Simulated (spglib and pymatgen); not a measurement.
LaGd(ClO)$_{2}$ in P4mm

Space group P4mm (No. 99); a = b = 4.046 Å, c = 6.918 Å, α = β = γ = 90.00°

```json
[
 {"atom": "La", "site": "1a", "symmetry": "4mm", "x": "0.0000", "y": "0.0000", "z": "0.1747"},
 {"atom": "Gd", "site": "1b", "symmetry": "4mm", "x": "0.5000", "y": "0.5000", "z": "0.8326"},
 {"atom": "Cl", "site": "1a", "symmetry": "4mm", "x": "0.0000", "y": "0.0000", "z": "0.6321"},
 {"atom": "Cl", "site": "1b", "symmetry": "4mm", "x": "0.5000", "y": "0.5000", "z": "0.3710"},
 {"atom": "O", "site": "2c", "symmetry": "2mm.", "x": "0.0000", "y": "0.5000", "z": "0.9940"}
]
```

All Cl atoms are moved by 0.15 Å along [110], the rest is kept.

**Question.** Which space group has the crystal after this change?

**Answer.** Monoclinic, point group m (order 2, from 8), Pearson symbol mS12. (No energy is implied.) Sites in one of the equivalent settings:

Space group Cm (No. 8); a = b = 5.722 Å, c = 6.918 Å, α = β = γ = 90.00°

| atom | site | symmetry | x | y | z |
|---|---|---|---|---|---|
| La | 2a | m | 0.0000 | 0.0000 | 0.1747 |
| Gd | 2a | m | 0.0000 | 0.5000 | 0.8326 |
| Cl | 2a | m | 0.0262 | 0.0000 | 0.6321 |
| Cl | 2a | m | 0.0262 | 0.5000 | 0.3710 |
| O | 4b | 1 | 0.2500 | 0.2500 | 0.9940 |

The structure is the DFT-relaxed one (GGA, GGA+U or r2SCAN) of Materials Project entry mp-1222800. (spglib and pymatgen; tolerance 0.01 Å.)
